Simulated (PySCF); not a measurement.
Gas-phase reaction: SnI4 + 2 H → SnI2 + 2 HI

Method: PySCF energies plus ideal-gas RRHO corrections (1 bar). † marks an energy on the PBE0/def2-TZVP geometry and frequencies. MP2 freezes the core. Open shells (unrestricted): H (multiplicity 2); the rest are closed-shell singlets. I, Sn: scalar-relativistic def2 core potential, no spin-orbit coupling. MP2 isn't extrapolated to the basis-set limit.

MP2/def2-TZVPP† gives ΔH°(298 K) = -235 kJ.

What do BLYP/def2-TZVP†, ωB97X-V/def2-TZVP†, ωB97M-V/def2-TZVP† give?

BLYP/def2-TZVP†: -345 kJ; ωB97X-V/def2-TZVP†: -263 kJ; ωB97M-V/def2-TZVP†: -274 kJ. For scale, ΔH°(298 K) is -235 kJ at this level, -274 kJ at ωB97M-V/def2-TZVP†, and runs from -507 to -195 kJ over the 17 levels computed.
